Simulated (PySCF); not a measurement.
Vertical excitations of a molecule C2H3BO3 from TDA-PBE/def2-SVPD (PySCF 2.14.0), as energy in eV (oscillator strength): 2.97 (0.001), 5.09 (0.005), 5.12 (0.007), 5.58 (0.000), 6.23 (0.032), 6.41 (0.014), 6.61 (0.020), 6.76 (0.037), 6.81 (0.000), 7.01 (0.001). Lowest triplet (TDA): 2.26 eV. Geometry optimised at TPSSh-D3(BJ)/def2-SVP. Other conformers were not sampled.

Which structure fits?
A) OB1OC=CO1
B) C=C1OB(O)O1
C) O=C1OCB1O
D) O=C1COB1O

D, O=C1COB1O
